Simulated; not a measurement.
Output of an unnamed-code run (abridged):

```
WARN output.stress: scf.convergence.dr2_threshold = 1e-7 eV (the SCF's general default) is looser than the 3e-10 eV advised for a printed stress (1e-10 eV for …
WARN output.stress: scf.exx.energy_threshold = 1e-6 eV is looser than the 3e-8 eV advised for a stress under a hybrid functional (1e-8 eV for each atom of the …
WARN dft: RAYON_NUM_THREADS=1 ignored (pool sized by the plan → 1); use --threads N
basis.fft_grid_basis auto: the FFT boxes are laid along the combinations [[1, 0, -1], [0, 1, -1], [0, 0, 1]] of the cell's own vectors, 3.184, 3.184 and 6.738 …
Pseudopotentials: kind: paw
Pseudopotential: Mo, paw, valence charge 14
Pseudopotential: S, paw, valence charge 6
davidson cushion auto → on  (no smearing: the cushion is to keep the highest requested band from converging to the state above it …
Crystal: 3 atoms, lattice volume = 56.921 Å³
Basis set: ecut = 420 eV, 1155 PW (Γ), FFT grids on a1−a3, a2−a3, a3, exchange–correlation on 48×48×96 points (8 copies of the dense FFT grid, shifted against one another)
Bands: 17, of which v1, the nominal top of the filled ones, is band 13 counted from 1 (12 counted from 0)
Symmetry: 1 space group operations
Space group: P1 (ITA 1), of the structure as read, at distance tolerance 3.8e-5 Å
k-points: 63 of 125 (time reversal used)
PAW frozen core: Mo, regenerated for the run's functional, and the local potential with it
PAW frozen core: S, regenerated for the run's functional, and the local potential with it
Initial density: superposition of atomic densities (chi_scale 0.1, normalization cell, long waves kept (reshape's long-wave potential 0.09 eV rms))
Initial wavefunctions: pseudopotential atomic-orbital guess
Eigensolver: davidson
Functional: x = pbe(κ = 0.804, μ = 0.2195149727645171), c = pbe(β = 0.06672455060314922), warm-up for x = 0.75 pbe(κ = 0.804, μ = 0.2195149727645171) + 0.25 exact, c = pbe(β = 0.06672455060314922)
   [... inner SCF lines left out ...]
SCF 1 stopped early in 8 iterations: F = -6762.811056 eV  dr2 = 1.68e-6
Functional: x = 0.75 pbe(κ = 0.804, μ = 0.2195149727645171) + 0.25 exact, c = pbe(β = 0.06672455060314922)
Exchange kernel: α = 0.2500, full range, Wigner–Seitz truncation, v(0) = 11918.6066 eV·Å³, q-mesh 5×5×5, nearest image of the exchange supercell L = 15.92 Å, …
SCF 2 stopped early in 8 iterations: F = -6765.801719 eV  dr2 = 3.20e-6
hybrid outer 1: dexx = +1.411e-2 eV, tail = 2.11e-5 eV
Exchange kernel: α = 0.2500, full range, Wigner–Seitz truncation, v(0) = 11918.6066 eV·Å³, q-mesh 5×5×5, nearest image of the exchange supercell L = 15.92 Å, …
SCF 3 converged in 5 iterations: F = -6765.801660 eV  dr2 = 7.53e-10
hybrid outer 2: dexx = +4.476e-7 eV, tail = 8.24e-9 eV, Δε = 1.13e-3 eV (about 2.67e-5 eV left of the loop's levels), ΔF = 2.84e-3 eV/Å (tail 7.50e-4)
hybrid SCF converged: 2 outer / 13 inner (+8 warm-up), last move |dexx| = 4.48e-7 eV, tail = 8.24e-9 eV
Stability not checked (fock_operator)
Free energy (F): -6765.801660 eV
Frozen-core exchange: fock
Harris-Foulkes:  -6765.801660 eV  (|F-HF|=4.71e-10)
Internal energy: -6765.801660 eV  (E = F + TS)
E sigma→0 (E₀):  -6765.801660 eV
Fermi energy:    9.060049 eV
--- Per-component energies (eV) ---
  E_band       = -237.393686
  E_kinetic    = 632.043169
  E_local      = -2201.347476  (includes V_loc(G=0)·N_el)
  E_nonlocal   = 214.082404
  E_hartree    = 865.889307
  E_xc         = -273.571663
  E_vxc        = -298.123537  (∫ρ·V_xc dr)
  E_exx        = -75.065810  (= α·E_x^exact, valence–valence)
  E_paw        = -4435.897656  (= ΣΔE_a)
  E_vpaw       = -165.695107  (= ΣTr[D̂ρ^β])
  E_aug_tail   = 0.000045  (compensation charges beyond the density's cutoff)
  E_ewald      = -1491.327263
  E_core_change = -0.606717  (= ΣΔE_core)
  E_smearing   = -0.000000  (= −TS)
  E_closure    = 0.000000  (closes the sum)
  Σ components = -6765.801660   (vs F -6765.801660, Δ=9.09e-13)
--- Forces (eV/Å), atoms counted from 1 ---
  atom   1  Mo     0.85230119     0.33785857     0.30877695
  atom   2  S     -0.59899879    -0.17986636    -0.37231407
  atom   3  S     -0.25329868    -0.15799139     0.06364034
  max |Σ_I F_I| component: 1.03e-4 eV/Å
--- Stress (GPa, compression-positive) ---
       -3.194063       0.588139      -1.504747
        0.588139      -3.643390      -0.105158
       -1.504747      -0.105158      -1.119823
  P = ⅓ Tr σ = -2.6524 GPa (-26.524 kbar)
  The stress holds the Pulay correction. Without it, at fixed plane waves, as pw.x and ABINIT print it: P = -2.6953 GPa
--- Band table (eV; the first three rows and the last of 63) ---
  k-point 0: bands = ["-56.4513", "-29.1671", "-28.9318", "-28.9194", "-7.3629", "-5.6595", "1.6729", "5.3274", "5.4024", "6.5186", "6.9653", "7.4059", "8.1290", "12.4528", "12.9213", "12.9728", "13.1907"]
  k-point 1: bands = ["-56.4358", "-29.1361", "-29.0830", "-28.9641", "-6.7427", "-5.4465", "2.3208", "4.2711", "5.0904", "5.8615", "6.0477", "7.5001", "7.8955", "11.9125", "12.4592", "12.8131", "13.6778"]
  k-point 2: bands = ["-56.4105", "-29.3329", "-29.0848", "-29.0227", "-5.5184", "-5.0351", "2.0756", "3.3583", "3.7645", "4.9109", "6.6453", "7.0541", "7.5343", "12.0955", "12.3698", "13.9031", "14.4608"]
  k-point 62: bands = ["-56.4102", "-29.3456", "-29.0825", "-29.0156", "-5.4363", "-5.1446", "2.1188", "3.3122", "3.9255", "5.0382", "6.3334", "7.1338", "7.4249", "12.0723", "12.6081", "13.9384", "14.3651"]
```

The structure:

```
CELL_PARAMETERS angstrom
      1.59215     0.91923     6.48210
     -1.59215     0.91923     6.48210
      0.00000    -1.83846     6.48210
ATOMIC_POSITIONS crystal
  Mo 0.98925 0.00590 0.00312
  S  0.42363 0.40411 0.41088
  S  0.25313 0.25601 0.25202
```

Problem. Write an input that gives this output.

Solution. Other spellings and defaults could give the same log, and not every line can be read from it. The input that was run (DFT, PBE0, plane waves, PAW files made with PBE):

Input for the unnamed code:
```yaml
# MoS2
crystal:
  lattice:
    - [1.592150, 0.919228, 6.482100]
    - [-1.592150, 0.919228, 6.482100]
    - [0.000000, -1.838456, 6.482100]
  atoms:
    - { symbol: Mo, position: [0.989254, 1.005901, 1.003120] }
    - { symbol: S, position: [0.423633, 0.404113, 0.410876] }
    - { symbol: S, position: [0.253133, 0.256006, 0.252024] }
basis:
  ecutwfc: 420.0
kpoints:
  mp_grid:
    grid: [5, 5, 5]
hamiltonian:
  xc: pbe0
  pseudopotentials:
    paw: { folder: ./paw }
    kind: paw
scf:
  occupations:
    method: fixed
output:
  forces: true
  eigenvalues: true
  stress: true
```

The starting cell comes from a database of computed structures (which also holds hypothetical and non-ambient phases and stackings), without a prior relaxation at this level. Its atoms were displaced at random from the sites of space group no. 160. The unnamed code's pressure includes its estimate of the finite-basis (Pulay) stress. Another mesh or the band path of this cell gives a smaller gap, so this value is not converged in the mesh.

The unnamed code is a program for electronic structure.
